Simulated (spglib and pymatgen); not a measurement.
An unreduced description of a crystal follows.

```yaml
crystal:
  lattice:
    - [-3.55166, -8.75833, -7.68215]
    - [4.66041, -2.60760, -14.24482]
    - [9.39693, 0.73629, -5.18387]
  atoms:
    - { symbol: Ru, position: [0.28834, 0.23875, 0.40089] }
    - { symbol: Ru, position: [0.53834, 0.34232, 0.42230] }
    - { symbol: Ru, position: [0.03834, 0.61373, 0.37948] }
    - { symbol: Ru, position: [0.53834, 0.63518, 0.87948] }
    - { symbol: Ru, position: [0.03834, 0.63518, 0.62944] }
    - { symbol: Ru, position: [0.53834, 0.36377, 0.12944] }
    - { symbol: Ru, position: [0.03834, 0.34232, 0.67234] }
    - { symbol: Ru, position: [0.78834, 0.23875, 0.90089] }
    - { symbol: Ru, position: [0.78834, 0.73875, 0.90089] }
    - { symbol: Ru, position: [0.53834, 0.61373, 0.17234] }
    - { symbol: Ru, position: [0.03834, 0.36377, 0.92230] }
    - { symbol: Ru, position: [0.28834, 0.73875, 0.40089] }
    - { symbol: Si, position: [0.26671, 0.26038, 0.87926] }
    - { symbol: Si, position: [0.03834, 0.80985, 0.30827] }
    - { symbol: Si, position: [0.30997, 0.71712, 0.92252] }
    - { symbol: Si, position: [0.28834, 0.91142, 0.05555] }
    - { symbol: Si, position: [0.76671, 0.26038, 0.37926] }
    - { symbol: Si, position: [0.03834, 0.16765, 0.99351] }
    - { symbol: Si, position: [0.80997, 0.71712, 0.42252] }
    - { symbol: Si, position: [0.28834, 0.06608, 0.40089] }
    - { symbol: Si, position: [0.28834, 0.41142, 0.40089] }
    - { symbol: Si, position: [0.53834, 0.16765, 0.45047] }
    - { symbol: Si, position: [0.78834, 0.91142, 0.90089] }
    - { symbol: Si, position: [0.03834, 0.46723, 0.35131] }
    - { symbol: Si, position: [0.78834, 0.56608, 0.90089] }
    - { symbol: Si, position: [0.78834, 0.41142, 0.55555] }
    - { symbol: Si, position: [0.78834, 0.06608, 0.24623] }
    - { symbol: Si, position: [0.03834, 0.51027, 0.95047] }
    - { symbol: Si, position: [0.53834, 0.80985, 0.85131] }
    - { symbol: Si, position: [0.53834, 0.46723, 0.49351] }
    - { symbol: Si, position: [0.53834, 0.51027, 0.80827] }
    - { symbol: Si, position: [0.28834, 0.56608, 0.74623] }
    - { symbol: Sm, position: [0.03834, 0.75408, 0.81354] }
    - { symbol: Sm, position: [0.53834, 0.06077, 0.31354] }
    - { symbol: Sm, position: [0.03834, 0.22342, 0.48824] }
    - { symbol: Sm, position: [0.03834, 0.06077, 0.34420] }
    - { symbol: Sm, position: [0.53834, 0.91673, 0.98824] }
    - { symbol: Sm, position: [0.03834, 0.91673, 0.95758] }
    - { symbol: Sm, position: [0.53834, 0.22342, 0.84420] }
    - { symbol: Sm, position: [0.53834, 0.75408, 0.45758] }
```

Determine the space group and list the independent atoms.

Tetragonal, point group 4/mmm, Pearson symbol tP40; the primitive cell holds 40 atoms. Sites, in one of the equivalent choices of origin:

Space group P4/mnc (No. 128); a = b = 10.757 Å, c = 5.712 Å, α = β = γ = 90.00°

```tsv
atom	site	symmetry	x	y	z
Sm	8h	m..	0.4280	0.2653	0.0000
Si	8h	m..	0.3211	0.0215	0.0000
Si	8g	..2	0.1727	0.3273	0.2500
Si	4e	4..	0.0000	0.0000	0.2284
Ru	4d	2.22	0.0000	0.5000	0.2500
Ru	8h	m..	0.1250	0.1464	0.0000
```

Structure: Materials Project mp-697708, relaxed with DFT. Analysis: spglib and pymatgen, 0.01 Å.
